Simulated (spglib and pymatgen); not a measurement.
```cif
data_O28Tc8
_chemical_formula_sum 'Tc8 O28'
_space_group_name_H-M_alt 'Pbca'
_space_group_IT_number 61
_space_group_name_Hall '-P 2ac 2ab'
_cell_length_a 5.51494
_cell_length_b 13.75307
_cell_length_c 7.27389
_cell_angle_alpha 90.000
_cell_angle_beta 90.000
_cell_angle_gamma 90.000
loop_
_space_group_symop_operation_xyz
  'x, y, z'
  '-x, -y, -z'
  '-x+1/2, -y, z+1/2'
  'x+1/2, y, -z+1/2'
  'x+1/2, -y+1/2, -z'
  '-x+1/2, y+1/2, z'
  '-x, y+1/2, -z+1/2'
  'x, -y+1/2, z+1/2'
loop_
_atom_site_label
_atom_site_type_symbol
_atom_site_symmetry_multiplicity
_atom_site_Wyckoff_symbol
_atom_site_fract_x
_atom_site_fract_y
_atom_site_fract_z
_atom_site_occupancy
Tc1 Tc 8 c 0.29909 0.39304 0.01682 1
O1 O 8 c 0.06265 0.08674 0.37620 1
O2 O 4 a 0.00000 0.00000 0.00000 1
O3 O 8 c 0.19253 0.38100 0.23180 1
O4 O 8 c 0.43698 0.20957 0.45267 1
```

Question: With the formal charges Tc +7, O -2, give the electrostatic site potentials and the Ewald energy per formula unit.

Answer: Ewald energy -686.19 eV per Tc2O7 (-66208 kJ/mol). Potentials: Tc (8c) -68.78 V, O (8c at 0.063, 0.087, 0.376) 29.22 V, O (4a) 37.94 V, O (8c at 0.193, 0.381, 0.232) 28.52 V, O (8c at 0.437, 0.210, 0.453) 25.66 V (zero of potential: the cell average). This is the point-charge term alone, without repulsion, polarisation or covalency.

Structure: Materials Project mp-27485, relaxed with DFT. (spglib and pymatgen; tolerance 0.01 Å.)
